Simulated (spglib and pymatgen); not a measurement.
```
CELL_PARAMETERS angstrom
     -1.90846     1.90846     3.80269
      1.90846    -1.90846     3.80269
      1.90846     1.90846    -3.80269
ATOMIC_POSITIONS crystal
  Fe 0.00000 0.00000 0.00000
  Ir 0.75000 0.25000 0.50000
  Ir 0.25000 0.75000 0.50000
  Ir 0.50000 0.50000 0.00000
```

Give the reciprocal lattice vectors (with 2π) and the volume of the Brillouin zone.

rows in 1/Å:
```
0.0000  1.6461  0.8261
1.6461  0.0000  0.8261
1.6461  1.6461  0.0000
```

Zone volume 4.477 Å⁻³.

How many irreducible k-points remain of a Γ-centred 8×8×8 mesh, with time reversal?

59 of 512.

Which high-symmetry points and path would a band plot use?

This is not unique; one that fits is the path of Hinuma et al. (seekpath, lattice type tI2): Γ–X, X–P, P–N, N–Γ, Γ–M, M–S, S_0–Γ, X–R, G–M.

```tsv
point	k1	k2	k3
Γ	0.0000	0.0000	0.0000
X	0.0000	0.0000	0.5000
P	0.2500	0.2500	0.2500
N	0.0000	0.5000	0.0000
M	0.5000	0.5000	-0.5000
S	0.3130	0.6870	-0.3130
S_0	-0.3130	0.3130	0.3130
R	-0.1259	0.1259	0.5000
G	0.5000	0.5000	-0.1259
```

The structure is the DFT-relaxed one (GGA, GGA+U or r2SCAN) of Materials Project entry mp-1184336. Analysis: spglib and pymatgen, 0.01 Å.
